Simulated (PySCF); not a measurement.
Gas-phase reaction: SiCl + O + Cl → SiOCl2, at 1000 K and a standard pressure of 1 bar. Level: PBE0/def2-SVP†.

Energies from PySCF, thermal terms from the rigid-rotor harmonic-oscillator model, ideal gas at 1 bar. † marks an energy on the PBE0/def2-TZVP geometry and frequencies. Open shells (unrestricted): SiCl (multiplicity 2, electronic degeneracy 4), O (multiplicity 3, electronic degeneracy 9), Cl (multiplicity 2, electronic degeneracy 6); the rest are closed-shell singlets. Spin-orbit splitting is ignored; it lowers the true energy and changes the entropy of SiCl, O, Cl. SiOCl2: computed as isolated molecules; such fragments, hydroxides, amides, oligomers or adducts are transient or little studied in the gas. The harmonic model lacks anharmonicity and excited electronic states, which grow with temperature; levels with a mode under 35 cm⁻¹ are left out.

```
species       E (Ha)  H(1000 K) − E (kJ/mol)  S°(1000 K) (J/mol/K)
-------  -----------  ----------------------  --------------------
SiCl      -749.14995                    37.8                 282.2
O          -74.92490                    20.8                 186.9
Cl        -459.83854                    20.8                 193.4
SiOCl2   -1284.26426                    86.6                 390.9
```
E: electronic energy; H − E holds the zero-point and thermal terms. 1 Ha = 2625.5 kJ/mol.

Task: Work out ΔH°, ΔS°, ΔG° and log10 K from these numbers.

Result: 1. ΔE = 1×(-1284.26426) − 1×(-749.14995) − 1×(-74.92490) − 1×(-459.83854) = -0.35087 Ha = -921.2 kJ.
2. Δ(H − E) = 1×(86.6) − 1×(37.8) − 1×(20.8) − 1×(20.8) = 7.2 kJ, so ΔH° = -914.0 kJ.
3. ΔS° = 1×(390.9) − 1×(282.2) − 1×(186.9) − 1×(193.4) = -271.6 J/K; the number of gas molecules changes by -2.
4. ΔG° = ΔH° − TΔS° = -914.0 − 1000×(-271.6)/1000 = -642.4 kJ.
5. log10 K = −ΔG°/(RT ln 10) = 33.56, with RT ln 10 = 19.14 kJ/mol; at standard pressures the products are favoured.
6. A shift of 10 kJ in ΔE would move log10 K by 0.52 here.
For scale, ΔH°(298 K) is -912 kJ at this level, -974 kJ at ωB97M-V/def2-TZVP†, and runs from -1425 to -549 kJ over the 20 levels computed.
